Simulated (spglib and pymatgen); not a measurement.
## DyB4W: one structure

```
DyB4W
1.0
    6.02625     0.00000     0.00000
    0.00000    11.64460     0.00000
    0.00000     0.00000     3.61954
Dy B W
4 16 4
Direct
  0.12734   0.85063   0.00000
  0.87266   0.14937   0.00000
  0.62734   0.64937   0.00000
  0.37266   0.35063   0.00000
  0.28630   0.68631   0.50000
  0.71370   0.31369   0.50000
  0.78630   0.81369   0.50000
  0.21370   0.18631   0.50000
  0.36611   0.53204   0.50000
  0.63389   0.46796   0.50000
  0.86611   0.96796   0.50000
  0.13389   0.03204   0.50000
  0.38620   0.95274   0.50000
  0.61380   0.04726   0.50000
  0.88620   0.54726   0.50000
  0.11380   0.45274   0.50000
  0.47604   0.80694   0.50000
  0.52396   0.19306   0.50000
  0.97604   0.69306   0.50000
  0.02396   0.30694   0.50000
  0.13008   0.58413   0.00000
  0.86992   0.41587   0.00000
  0.63008   0.91587   0.00000
  0.36992   0.08413   0.00000
```

Problem. Give the reciprocal lattice vectors (with 2π) and the volume of the Brillouin zone.

Solution. rows in 1/Å:
```
1.0426  0.0000  0.0000
0.0000  0.5396  0.0000
0.0000  0.0000  1.7359
```

Zone volume 0.9766 Å⁻³.

Problem. Reduce the Γ-centred 7×4×12 Monkhorst–Pack mesh by symmetry and time reversal: how many points are left?

Solution. 84 of 336.

Coordinates from mp-1192160 of the Materials Project (computed, not measured). Worked out with spglib and pymatgen to 0.01 Å.
